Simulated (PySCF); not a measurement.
H4Si2, triplet, at a GFN2-xTB geometry (a higher spin typed on purpose: for a closed-shell molecule this is an excited state), with bond 5-2 at 1.25 times its length; PySCF with PBE/6-31G*.

Input for PySCF:
```python
from pyscf import gto, scf, dft

mol = gto.Mole()
mol.atom = '''
    Si   -1.098179   -0.021639   -0.298193
    Si    1.097829    0.026866    0.299055
    H    -1.946044    1.007268    0.307748
    H    -1.781573   -1.311879   -0.202192
    H     2.151330   -1.337784   -0.311785
    H     1.791886    1.296283    0.071996
'''
mol.basis = '6-31g*'
mol.charge = 0
mol.spin = 2
mol.verbose = 4
mol.build()

mf = dft.UKS(mol)
mf.xc = 'pbe'
mf.kernel()
mo_i, mo_e, stable_i, stable_e = mf.stability(internal=True, external=False, return_status=True, nroots=6, tol=1e-6)
print('internally stable:', stable_i, ' externally stable:', stable_e)
if not stable_i:
    umf = mf.copy()
    umf.scf_summary = {}
    umf.kernel(umf.make_rdm1(mo_i, mf.mo_occ))
```

The log (banner, timings and long lists left out):

```
PySCF version 2.14.0

[INPUT] verbose = 4
[INPUT] num. atoms = 6
[INPUT] num. electrons = 32
[INPUT] charge = 0
[INPUT] spin (= nelec alpha-beta = 2S) = 2
[INPUT] symmetry False subgroup None
[INPUT] Mole.unit = angstrom
[INPUT] Symbol           X                Y                Z      unit          X                Y                Z       unit  Magmom
[INPUT]  1 Si    -1.098179000000  -0.021639000000  -0.298193000000 AA   -2.075257545749  -0.040891783609  -0.563503102262 Bohr   0.0
[INPUT]  2 Si     1.097829000000   0.026866000000   0.299055000000 AA    2.074596141605   0.050769382063   0.565132046182 Bohr   0.0
[INPUT]  3 H     -1.946044000000   1.007268000000   0.307748000000 AA   -3.677490186353   1.903460654038   0.581559435383 Bohr   0.0
[INPUT]  4 H     -1.781573000000  -1.311879000000  -0.202192000000 AA   -3.366685040920  -2.479092018568  -0.382087504578 Bohr   0.0
[INPUT]  5 H      2.151330000000  -1.337784000000  -0.311785000000 AA    4.065424503561  -2.528045373825  -0.589188259748 Bohr   0.0
[INPUT]  6 H      1.791886000000   1.296283000000   0.071996000000 AA    3.386173786442   2.449619849930   0.136052722064 Bohr   0.0

nuclear repulsion = 74.772343742188
number of shells = 24
number of NR pGTOs = 118
number of NR cGTOs = 44
basis = 6-31g*
ecp = {}

******** <class 'pyscf.dft.uks.UKS'> ********
method = UKS
initial guess = minao
damping factor = 0
level_shift factor = 0
DIIS = <class 'pyscf.scf.diis.CDIIS'>
diis_start_cycle = 1
diis_space = 8
diis_damp = 0
SCF conv_tol = 1e-09
SCF conv_tol_grad = None
SCF max_cycles = 50
direct_scf = True
direct_scf_tol = 1e-13
number electrons alpha = 17  beta = 15
XC library pyscf.dft.libxc version 7.1.2
    S. Lehtola, C. Steigemann, M. J. T. Oliveira, and M. A. L. Marques,  SoftwareX 7, 1–5 (2018)
XC functionals = pbe
    J. P. Perdew, K. Burke, and M. Ernzerhof,  Phys. Rev. Lett. 77, 3865 (1996)
    J. P. Perdew, K. Burke, and M. Ernzerhof,  Phys. Rev. Lett. 78, 1396 (1997)
    J. P. Perdew, K. Burke, and M. Ernzerhof,  Phys. Rev. Lett. 77, 3865 (1996)
    J. P. Perdew, K. Burke, and M. Ernzerhof,  Phys. Rev. Lett. 78, 1396 (1997)
radial grids:
    Treutler-Ahlrichs [JCP 102, 346 (1995); DOI:10.1063/1.469408] (M4) radial grids

becke partition: Becke, JCP 88, 2547 (1988); DOI:10.1063/1.454033
pruning grids: <function nwchem_prune>
grids dens level: 3
symmetrized grids: False
atomic radii adjust function: <function treutler_atomic_radii_adjust>
small_rho_cutoff = 0
Set gradient conv threshold to 3.16228e-05
tot grids = 77592
init E= -580.771612374087

cycle= 1 E= -580.892573890653  delta_E= -0.121  |g|= 0.0803  |ddm|= 1.57

cycle= 2 E= -580.896160599629  delta_E= -0.00359  |g|= 0.0513  |ddm|= 0.253

cycle= 3 E= -580.898382185516  delta_E= -0.00222  |g|= 0.0177  |ddm|= 0.128

cycle= 4 E= -580.898672702548  delta_E= -0.000291  |g|= 0.00502  |ddm|= 0.0423

cycle= 5 E= -580.898700068266  delta_E= -2.74e-05  |g|= 0.00172  |ddm|= 0.0133

cycle= 6 E= -580.898703977311  delta_E= -3.91e-06  |g|= 0.000482  |ddm|= 0.00466

cycle= 7 E= -580.898704309012  delta_E= -3.32e-07  |g|= 0.000156  |ddm|= 0.00133

cycle= 8 E= -580.898704350684  delta_E= -4.17e-08  |g|= 5.56e-05  |ddm|= 0.000555

cycle= 9 E= -580.898704355711  delta_E= -5.03e-09  |g|= 1.58e-05  |ddm|= 0.000174

cycle= 10 E= -580.898704356073  delta_E= -3.62e-10  |g|= 6.79e-06  |ddm|= 7.6e-05

Extra cycle  E= -580.898704356089  delta_E= -1.65e-11  |g|= 6.45e-06  |ddm|= 3.67e-05
converged SCF energy = -580.898704356089  <S^2> = 2.005571  2S+1 = 3.0037117
uhf_internal: lowest eigs of H = [0.18239472 0.2098229  0.24490868 0.26971325 0.30686025 0.31716632]
<class 'pyscf.dft.uks.UKS'> wavefunction is stable in the internal stability analysis
internally stable: True  externally stable: None
```
